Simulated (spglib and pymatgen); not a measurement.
Simulated powder pattern, Cu Kα1, λ = 1.54056 Å (kinematic, ideal powder, no thermal factors, no anomalous dispersion; the 14 strongest lines at most, above 1 %, up to 2θ = 90°):

```
2θ (°)  I/Imax (%)
------  ----------
15.98           15
21.37          7.9
23.31           21
29.91          100
32.98           39
37.86           13
39.63           21
47.33           31
51.07           22
57.00           34
62.14           12
63.52          8.2
69.17           13
82.90          8.1
```

### Question
Pick the candidate that matches the pattern.
(A) CaTiO3, Cmcm (No. 63), a = 7.6126 Å, b = 7.6928 Å, c = 7.6851 Å, α = β = γ = 90.00°
(B) Ti(SeO3)2, P2₁/c (No. 14), a = 4.7643 Å, b = 8.3411 Å, c = 6.7997 Å, α = γ = 90.00°, β = 110.73°
(C) Ti3(BiO3)4, I4/mmm (No. 139), a = b = 3.8381 Å, c = 33.2418 Å, α = β = γ = 90.00°
(D) Ti5CuBi3, P6₃/mcm (No. 193), a = b = 8.3491 Å, c = 5.5855 Å, α = β = 90.00°, γ = 120.00°

### Answer
C, Ti3(BiO3)4, I4/mmm (No. 139), a = b = 3.8381 Å, c = 33.2418 Å, α = β = γ = 90.00°

Other candidates: Ti(SeO3)2, DFT-relaxed, Materials Project mp-29260; CaTiO3, DFT-relaxed, Materials Project mp-1205364; Ti5CuBi3, DFT-relaxed, Materials Project mp-1208323.

Coordinates from mp-23335 of the Materials Project (computed, not measured). (spglib and pymatgen; tolerance 0.01 Å.)
